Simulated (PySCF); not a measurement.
Gas-phase reaction: 2 SiH₂Cl + C₂H₆ = CH₃SiHCl₂ + SiH₂ + CH₄

Computed with PySCF (xtb for GFN2) and rigid-rotor harmonic-oscillator thermochemistry at 1 bar. † marks an energy on the PBE0/def2-TZVP geometry and frequencies; other levels use their own. MP2 and CCSD(T) freeze the core. Open shells (unrestricted): SiH₂Cl (multiplicity 2); the rest are closed-shell singlets. GFN2 has no spin-polarisation term. SiH₂Cl: computed as isolated molecules; such fragments, hydroxides, amides, oligomers or adducts are transient or little studied in the gas. MP2 isn't extrapolated to the basis-set limit. CCSD(T) isn't extrapolated to the basis-set limit.

```tsv
level	ΔH°(298 K), kJ
BLYP/def2-TZVP†	-142
CCSD(T)/def2-SVP†	___
GFN2-xTB	-104
HF/def2-TZVP†	___
M06-2X/def2-TZVP†	-152
MP2/def2-SVP†	-143
MP2/def2-TZVPP†	-158
PBE/def2-TZVP†	___
PBE0/def2-SVP†	-130
r2SCAN/def2-TZVP†	___
ωB97X-V/def2-TZVP†	-160
```

Question: What belongs in the gaps?

Answer: 
- CCSD(T)/def2-SVP†, ΔH°(298 K), kJ: -152
- HF/def2-TZVP†, ΔH°(298 K), kJ: -87
- PBE/def2-TZVP†, ΔH°(298 K), kJ: -131
- r2SCAN/def2-TZVP†, ΔH°(298 K), kJ: -121
